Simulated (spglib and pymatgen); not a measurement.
Simulated powder pattern, Cu Kα1, λ = 1.54056 Å (kinematic, ideal powder, no thermal factors, no anomalous dispersion; the 14 strongest lines at most, above 1 %, up to 2θ = 90°):

```
2θ (°)  I/Imax (%)
------  ----------
32.99           35
38.89          100
40.70           33
47.35          2.1
58.91           13
62.88           31
69.20           25
78.82          5.6
82.33           11
83.49           11
```

Task: Pick the candidate that matches the pattern.
A) YZn2, Fd-3m, origin choice 1 (No. 227), a = b = c = 7.6738 Å, α = β = γ = 90.00°
B) Y5Si4, P2₁/c (No. 14), a = 14.6697 Å, b = 7.6773 Å, c = 7.5300 Å, α = γ = 90.00°, β = 94.27°
C) Y5Si4, Pnma (No. 62), a = 7.4574 Å, b = 14.6334 Å, c = 7.6908 Å, α = β = γ = 90.00°
D) ZnS, P3m1 (No. 156), a = b = 3.8079 Å, c = 49.8181 Å, α = β = 90.00°, γ = 120.00°

Result: A, YZn2, Fd-3m, origin choice 1 (No. 227), a = b = c = 7.6738 Å, α = β = γ = 90.00°

Other candidates: ZnS, DFT-relaxed, Materials Project mp-555779; Y5Si4, DFT-relaxed, Materials Project mp-1198133; Y5Si4, DFT-relaxed, Materials Project mp-1199890.

Structure: Materials Project mp-1072382, relaxed with DFT. Analysis: spglib and pymatgen, 0.01 Å.
